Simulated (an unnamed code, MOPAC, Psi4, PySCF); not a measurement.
System: disilene, Si2H4, net charge 0, singlet state. SMILES: [SiH2]=[SiH2]
Geometry: optimised at B3LYP-D3(BJ)/def2-TZVP (unnamed code).

Property: vertical ionisation energy to the doublet, in eV. Conventions: PM7 with its own dispersion and hydrogen-bond terms; 6-311+G** with 5d, 6d on Na to Ar in the unnamed code; dispersion terms only where a functional's name holds one; open shells spin-unrestricted; no spin-orbit coupling; non-relativistic; each state is the SCF solution reached for its charge and spin; frozen cores in correlated levels; six Cartesian d functions in 6-31G* and its kin unless marked 5d. Ab initio and DFT rows: single points at B3LYP-D3(BJ) geometries (unnamed code). Semi-empirical rows: differences of heats of formation at the shared geometry for vertical values. The Hartree-Fock reference of [SiH2]=[SiH2] (Si2H4) is unstable towards a lower, spin-broken solution.

```json
[
 {"level": "AM1", "program": "MOPAC", "vertical ionisation energy to the doublet (eV)": "8.42"},
 {"level": "PM3", "program": "MOPAC", "vertical ionisation energy to the doublet (eV)": "7.93"},
 {"level": "PM6", "program": "MOPAC", "vertical ionisation energy to the doublet (eV)": "7.16"},
 {"level": "PM7", "program": "MOPAC", "vertical ionisation energy to the doublet (eV)": "7.86"},
 {"level": "MNDO", "program": "MOPAC", "vertical ionisation energy to the doublet (eV)": "6.58"},
 {"level": "HF/6-31G*", "program": "unnamed code", "vertical ionisation energy to the doublet (eV)": "6.94"},
 {"level": "HF/6-311+G**", "program": "unnamed code", "vertical ionisation energy to the doublet (eV)": "6.94"},
 {"level": "PBE/6-311+G**", "program": "unnamed code", "vertical ionisation energy to the doublet (eV)": "8.21"},
 {"level": "B3LYP/6-31G*", "program": "unnamed code", "vertical ionisation energy to the doublet (eV)": "8.13"},
 {"level": "B3LYP/6-311+G**", "program": "unnamed code", "vertical ionisation energy to the doublet (eV)": "8.18"},
 {"level": "M06-2X/6-31G* (5d)", "program": "PySCF", "vertical ionisation energy to the doublet (eV)": "8.00"},
 {"level": "wB97X-D/6-31G*", "program": "Psi4", "vertical ionisation energy to the doublet (eV)": "8.09"},
 {"level": "MP2/6-311+G**", "program": "unnamed code", "vertical ionisation energy to the doublet (eV)": "7.91"},
 {"level": "PBE0/def2-TZVPD", "program": "unnamed code", "vertical ionisation energy to the doublet (eV)": "8.08"}
]
```

No value to compare with is used here. The 13 habitual levels span 6.58 (MNDO) to 8.42 eV (AM1); PBE0/def2-TZVPD gives 8.08.

The levels are drawn from those run, B3LYP/6-31G* more often than the rest, none by its result; runs whose electronic state is in doubt are left out.
